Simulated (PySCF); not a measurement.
Gas-phase reaction: C4H8 (isobutene) + 2 H ⇌ C4H10 (isobutane)

Energies from PySCF, thermal terms from the rigid-rotor harmonic-oscillator model, ideal gas at 1 bar. The comparison is the NASA 1993 polynomial table, which mixes measured and estimated data. † marks an energy on the PBE0/def2-TZVP geometry and frequencies; other levels use their own. MP2 freezes the core. Open shells (unrestricted): H (multiplicity 2); the rest are closed-shell singlets. B3LYP is the form with VWN-RPA correlation. MP2 isn't extrapolated to the basis-set limit; its ΔH°(298 K) is -523.4 kJ in def2-SVP and -534.5 kJ in def2-TZVPP. The harmonic model lacks anharmonicity and excited electronic states, which grow with temperature; levels with a mode under 35 cm⁻¹ are left out. Internal rotation in C4H8 (isobutene), C4H10 (isobutane) is treated as a harmonic vibration of one conformer, which makes the entropy rough.

```
level              ΔH°(298 K), kJ  minus table  ΔG°(1200 K), kJ
-----------------  --------------  -----------  ---------------
table                      -553.9            -           -264.2
B3LYP/def2-TZVP†           -542.1         11.8           -250.8
HF/def2-TZVP†              -439.7        114.2           -148.4
M06-2X/def2-TZVP†          -547.7          6.2           -256.4
MP2/def2-TZVPP†            -534.5         19.4           -243.2
PBE/def2-TZVP†             -528.3         25.6           -237.0
PBE0/def2-SVP†             -546.3          7.6           -255.0
PBE0/def2-TZVP             -541.5         12.4           -250.3
LDA/def2-TZVP†             -596.4        -42.5           -305.1
```
